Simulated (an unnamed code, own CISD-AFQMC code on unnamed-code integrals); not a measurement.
H2Al, SMILES `[AlH2-]` (excited triplet) (charge -1, multiplicity 3). This triplet is an excited state, 0.59 eV above the relaxed singlet at the level composite: frozen-core CCSD(T) with HF/aug-cc-pV5Z and the correlation energy extrapolated as X^-3 from aug-cc-pVQZ and aug-cc-pV5Z, plus phaseless AFQMC minus CCSD(T) in aug-cc-pVTZ // B3LYP-D3(BJ)/def2-TZVPD (unnamed code).

Cartesian coordinates (Å):
SMILES: [AlH2-]
```xyz
3

Al    -0.0013     0.5606     0.0000
H     -1.3914    -0.2833     0.0000
H      1.3927    -0.2772     0.0000
```
Charge -1, spin multiplicity 3.

Frozen-core correlation energies in aug-cc-pVTZ at a geometry from B3LYP-D3(BJ)/def2-TZVPD, on an HF energy of -243.03860 Ha (<S^2> = 2.00). Wave-function levels are from the unnamed code, the walk from an own CISD-AFQMC code on the unnamed code integrals (time step 0.005/Ha, trial state from CCSD amplitudes, largest double 0.03).

| level | correlation energy (mHa) |
|---|---|
| MP2 | -81.1 |
| CCSD | -101.8 |
| CCSD(T) | -104.7 |

Question: What correlation energy does phaseless AFQMC give, and where does it lie among these levels?

Answer: -105.4 ± 0.1 mHa (one standard error). AFQMC minus each level: MP2 -24.3 mHa, CCSD -3.6 mHa, CCSD(T) -0.7 mHa.
